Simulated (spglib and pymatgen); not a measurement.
Data:

```
CELL_PARAMETERS angstrom
      8.53332     0.00000     0.00000
      0.00000     8.53332     0.00000
      0.00000     0.00000     4.16473
ATOMIC_POSITIONS crystal
  Ca 0.00000 0.00000 0.00000
  Ca 0.50000 0.50000 0.00000
  Ca 0.15578 0.65578 0.50000
  Ca 0.84422 0.34422 0.50000
  Ca 0.34422 0.15578 0.50000
  Ca 0.65578 0.84422 0.50000
  Hg 0.35916 0.85916 0.00000
  Hg 0.64084 0.14084 0.00000
  Hg 0.14084 0.35916 0.00000
  Hg 0.85916 0.64084 0.00000
```

Determine the space group and list the independent atoms.

Tetragonal, point group 4/mmm, Pearson symbol tP10; the primitive cell holds 10 atoms. Sites, in one of the equivalent choices of origin:

Space group P4/mbm (No. 127); a = b = 8.5333 Å, c = 4.1647 Å, α = β = γ = 90.00°

| atom | site | symmetry | x | y | z |
|---|---|---|---|---|---|
| Ca | 2a | 4/m.. | 0.0000 | 0.0000 | 0.0000 |
| Ca | 4h | m.2m | 0.3442 | 0.1558 | 0.5000 |
| Hg | 4g | m.2m | 0.1408 | 0.3592 | 0.0000 |

Coordinates from mp-11288 of the Materials Project (computed, not measured). Analysis: spglib and pymatgen, 0.01 Å.
